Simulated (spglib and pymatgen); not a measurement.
The cell below is in an arbitrary setting: basis, origin, orientation and order of atoms are not standard.

```
Ho3(Al3Ru)4
1.0
    8.74479     0.00000     0.00000
    4.37239     7.57321     0.00000
    0.00000     0.00000     9.48620
Al Ho Ru
24 6 8
Direct
  0.91679   0.72555   0.66671
  0.08755   0.89631   0.57812
  0.91679   0.23782   0.01229
  0.19301   0.68538   0.83950
  0.59164   0.88812   0.51229
  0.08755   0.89631   0.10088
  0.75421   0.56297   0.83950
  0.42088   0.22964   0.07812
  0.42906   0.72555   0.66671
  0.87662   0.00177   0.83950
  0.59164   0.40040   0.51229
  0.07936   0.40040   0.51229
  0.59164   0.88812   0.16671
  0.91679   0.23782   0.66671
  0.75421   0.56297   0.33950
  0.31542   0.12418   0.33950
  0.07936   0.40040   0.16671
  0.63180   0.12418   0.33950
  0.42906   0.72555   0.01229
  0.19301   0.00177   0.83950
  0.42088   0.22964   0.60088
  0.91679   0.72555   0.01229
  0.59164   0.40040   0.16671
  0.31542   0.44056   0.33950
  0.56136   0.37012   0.83950
  0.13992   0.37012   0.83950
  0.94707   0.17726   0.33950
  0.56136   0.94868   0.83950
  0.36850   0.75583   0.33950
  0.94707   0.75583   0.33950
  0.25421   0.56297   0.08950
  0.75421   0.06297   0.58950
  0.25421   0.06297   0.58950
  0.75421   0.56297   0.08950
  0.25421   0.06297   0.08950
  0.75421   0.56297   0.58950
  0.75421   0.06297   0.08950
  0.25421   0.56297   0.58950
```

Problem. Determine the space group and list the independent atoms.

Solution. Hexagonal, point group 6/mmm, Pearson symbol hP38; the primitive cell holds 38 atoms. Sites, in one of the equivalent choices of origin:

Space group P6₃/mmc (No. 194); a = b = 8.745 Å, c = 9.486 Å, α = β = 90.00°, γ = 120.00°

```json
[
 {"atom": "Ho", "site": "6h", "symmetry": "mm2", "x": "0.1929", "y": "0.3857", "z": "0.2500"},
 {"atom": "Al", "site": "4f", "symmetry": "3m.", "x": "0.3333", "y": "0.6667", "z": "0.0114"},
 {"atom": "Al", "site": "12k", "symmetry": ".m.", "x": "0.3251", "y": "0.1626", "z": "0.0772"},
 {"atom": "Al", "site": "6h", "symmetry": "mm2", "x": "0.5612", "y": "0.1224", "z": "0.2500"},
 {"atom": "Al", "site": "2b", "symmetry": "-6m2", "x": "0.0000", "y": "0.0000", "z": "0.2500"},
 {"atom": "Ru", "site": "6g", "symmetry": ".2/m.", "x": "0.5000", "y": "0.5000", "z": "0.5000"},
 {"atom": "Ru", "site": "2a", "symmetry": "-3m.", "x": "0.0000", "y": "0.0000", "z": "0.0000"}
]
```

Coordinates from mp-1212260 of the Materials Project (computed, not measured). Worked out with spglib and pymatgen to 0.01 Å.
